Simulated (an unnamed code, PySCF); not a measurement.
This singlet lies 1.08 eV below the relaxed triplet at the level frozen-core CCSD(T)/cc-pVTZ // B3LYP-D3(BJ)/def2-TZVP (unnamed code).

CH$_{4}$Ge, SMILES `[CH3][GeH]` (lower singlet) (charge 0, multiplicity 1)

All values below come from PBE-D3(BJ)/def2-TZVP // B3LYP-D3(BJ)/def2-TZVP in PySCF.

| Property | Result |
|---|---|
| HOMO | -5.38 eV |
| dipole moment | 0.72 D |
| HOMO–LUMO gap | 1.95 eV |
| LUMO | -3.42 eV |
| total energy | -57609.48 eV |
| cost | about 11 core-seconds (a rough figure) |

Bonds (Å): C1–Ge2 2.007, C1–H3 1.095, C1–H4 1.089, C1–H5 1.095, Ge2–H6 1.606. Bond angles (°): Ge2–C1–H3 109.4, Ge2–C1–H4 112.6, Ge2–C1–H5 109.4, H3–C1–H4 109.4, H3–C1–H5 106.4, H4–C1–H5 109.4, C1–Ge2–H6 93.0.
